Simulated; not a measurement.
A set of related cells and their band gap.

Cell A: Cu12Sb4S13 (I-43m), 29 atoms in the cell; this is a cell whose start was taken from, or built on, an entry of a structure database, and that this text hasn't matched to a measured one; spin state with PBE: run without spin, k-point mesh 5×5×5 on the run's own vectors.
```yaml
crystal:
  lattice:
    - [-5.19572, 5.19572, 5.19572]
    - [5.19572, -5.19572, 5.19572]
    - [5.19572, 5.19572, -5.19572]
  atoms:
    - { symbol: Cu, position: [0.25000, 0.50000, 0.75000] }
    - { symbol: Cu, position: [0.75000, 0.50000, 0.25000] }
    - { symbol: Cu, position: [0.50000, 0.25000, 0.75000] }
    - { symbol: Cu, position: [0.50000, 0.75000, 0.25000] }
    - { symbol: Cu, position: [0.75000, 0.25000, 0.50000] }
    - { symbol: Cu, position: [0.25000, 0.75000, 0.50000] }
    - { symbol: Cu, position: [0.22212, 0.00000, 0.22212] }
    - { symbol: Cu, position: [0.77788, 0.00000, 0.77788] }
    - { symbol: Cu, position: [0.00000, 0.77788, 0.77788] }
    - { symbol: Cu, position: [0.00000, 0.22212, 0.22212] }
    - { symbol: Cu, position: [0.77788, 0.77788, 0.00000] }
    - { symbol: Cu, position: [0.22212, 0.22212, 0.00000] }
    - { symbol: Sb, position: [0.54245, 0.00000, 0.00000] }
    - { symbol: Sb, position: [0.45755, 0.45755, 0.45755] }
    - { symbol: Sb, position: [0.00000, 0.00000, 0.54245] }
    - { symbol: Sb, position: [0.00000, 0.54245, 0.00000] }
    - { symbol: S, position: [0.24942, 0.00000, 0.48128] }
    - { symbol: S, position: [0.75058, 0.23186, 0.75058] }
    - { symbol: S, position: [0.48128, 0.00000, 0.24942] }
    - { symbol: S, position: [0.51872, 0.76814, 0.51872] }
    - { symbol: S, position: [0.76814, 0.51872, 0.51872] }
    - { symbol: S, position: [0.00000, 0.24942, 0.48128] }
    - { symbol: S, position: [0.23186, 0.75058, 0.75058] }
    - { symbol: S, position: [0.00000, 0.48128, 0.24942] }
    - { symbol: S, position: [0.75058, 0.75058, 0.23186] }
    - { symbol: S, position: [0.24942, 0.48128, 0.00000] }
    - { symbol: S, position: [0.51872, 0.51872, 0.76814] }
    - { symbol: S, position: [0.48128, 0.24942, 0.00000] }
    - { symbol: S, position: [0.00000, 0.00000, 0.00000] }
```

Cell B: ZnCu11Sb4S13 (I-4), 29 atoms in the cell; this is a cell whose start was taken from, or built on, an entry of a structure database, and that this text hasn't matched to a measured one; spin state with PBE: run without spin, k-point mesh 5×5×5 on the run's own vectors.
```
CELL_PARAMETERS angstrom
     -5.21538     5.21538     5.19698
      5.21538    -5.21538     5.19698
      5.21538     5.21538    -5.19698
ATOMIC_POSITIONS crystal
  Zn 0.75000 0.25000 0.50000
  Cu 0.25000 0.75000 0.50000
  Cu 0.49630 0.74654 0.24757
  Cu 0.49897 0.24873 0.75243
  Cu 0.75127 0.50370 0.25024
  Cu 0.25346 0.50103 0.74976
  Cu 0.77821 0.77821 0.00000
  Cu 0.22179 0.22179 0.00000
  Cu 0.99773 0.77914 0.77688
  Cu 0.00226 0.22085 0.22312
  Cu 0.77915 0.00227 0.78141
  Cu 0.22086 0.99774 0.21859
  Sb 0.99887 0.45916 0.00459
  Sb 0.00572 0.00113 0.46029
  Sb 0.45457 0.99428 0.99541
  Sb 0.54084 0.54543 0.53971
  S  0.51964 0.75007 0.00047
  S  0.48082 0.48036 0.23042
  S  0.74960 0.51918 0.99953
  S  0.24993 0.25040 0.76958
  S  0.00009 0.75066 0.51958
  S  0.76763 0.24844 0.24422
  S  0.00422 0.52341 0.75578
  S  0.23108 0.48051 0.48042
  S  0.51949 0.99991 0.75057
  S  0.47659 0.23237 0.48081
  S  0.75156 0.99578 0.51919
  S  0.24934 0.76892 0.24943
  S  0.00000 0.00000 0.00000
```

Cell C: Zn2Cu10Sb4S13 (I-42m), 29 atoms in the cell; this is a cell whose start was taken from, or built on, an entry of a structure database, and that this text hasn't matched to a measured one; spin state with PBE: run without spin, k-point mesh 5×5×5 on the run's own vectors.
```
Cu10Zn2S13Sb4
1.0
   -5.22236     5.22236     5.21782
    5.22236    -5.22236     5.21782
    5.22236     5.22236    -5.21782
Zn Cu Sb S
2 10 4 13
Direct
  0.75000   0.25000   0.50000
  0.25000   0.75000   0.50000
  0.50000   0.74842   0.24842
  0.50000   0.25158   0.75158
  0.74842   0.50000   0.24842
  0.25158   0.50000   0.75158
  0.77977   0.77977   0.00000
  0.22023   0.22023   0.00000
  0.00000   0.77958   0.77958
  0.00000   0.22042   0.22042
  0.77958   0.00000   0.77958
  0.22042   0.00000   0.22042
  0.99161   0.45552   0.00000
  0.00839   0.00839   0.46391
  0.45552   0.99161   0.00000
  0.54448   0.54448   0.53609
  0.52072   0.74879   0.00000
  0.47928   0.47928   0.22807
  0.74879   0.52072   0.00000
  0.25121   0.25121   0.77193
  0.99583   0.75164   0.51926
  0.76762   0.24836   0.24420
  0.00417   0.52342   0.75580
  0.23238   0.47658   0.48074
  0.52342   0.00417   0.75580
  0.47658   0.23238   0.48074
  0.75164   0.99583   0.51926
  0.24836   0.76762   0.24420
  0.00000   0.00000   0.00000
```

Computed with an electronic-structure code (plane waves, PAW), the program's default PAW set, cutoff 500 eV. The structures are at rest with PBE; other levels are single points on them. Neutral cells; Fermi-Dirac smearing of at most 0.05 eV in the solids, energies taken to zero width. The lattices are those relaxed with PBE, so at other levels the solids can be strained. Larger cells are relaxed from a start prepared with the learned potential CHGNet, on a coarser mesh till forces fall under 0.03 eV/Å, which some starts already meet. No structure search was made; lower ones may exist. The runs are scalar-relativistic, without spin-orbit coupling. No Hubbard U is applied. A dispersion term ran beside these levels; it doesn't touch the electrons. Gaps are highest filled to lowest empty Kohn-Sham level on the run's k-point mesh, states of defects and surfaces included; edges off the mesh make the true gap smaller, and under 0.08 eV counts as none; a gap is called direct where the least direct separation is within 0.02 eV of it.

Predict the band gap (eV) of each cell with r2SCAN.


```csv
system,r2SCAN
A,none
B,none
C,1.14
```

With r2SCAN the value is lowest for A and B and highest for C.

The program is an electronic-structure code.
